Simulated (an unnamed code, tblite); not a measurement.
Dissociation curve of NH, triplet. Each curve is given relative to its own lowest point near equilibrium.

```
R / Å      A      B      C
-----  -----  -----  -----
0.84    43.9   43.5   38.0
0.90    18.7   18.4   14.4
0.94     8.8    8.5    5.8
0.99     2.0    1.9    0.7
1.01     0.7    0.7    0.0
1.04     0.0    0.0    0.0
1.09     1.4    1.5    2.4
1.15     6.1    6.5    7.9
1.20    11.9   12.4   13.9
1.28    23.1   24.0   25.0
1.42    44.9   46.7   46.3
1.55    64.3   67.3   66.6
1.73    86.4   91.6   93.1
1.87    98.9  105.9  111.5
2.07   110.4      —  133.6
2.26   116.3      —  150.3
2.55   120.2      —  169.0
2.85   121.6      —      —
3.13   122.1      —      —
3.65   122.4      —      —
4.11   122.5      —      —
```

Energies in mEh.

### Question
Which curve belongs to which method? The methods are GFN2-xTB, 300 K electronic temperature in tblite; the unnamed code with FIC MRCISD+Q on CASSCF(6,5)/def2-TZVP, frozen core; the unnamed code with CCSD on ROHF/def2-TZVP, frozen core.

### Answer
A is MRCISD+Q; B is ROCCSD; C is GFN2-xTB.

Dashes: no converged value, or the column stops at the first point that the program doubted or that broke a chosen test of continuity, which isn't proof of a fault.

The T1 diagnostic of CCSD on the restricted reference of ROCCSD exceeds 0.045 at 1.73 to 2.26 Å.
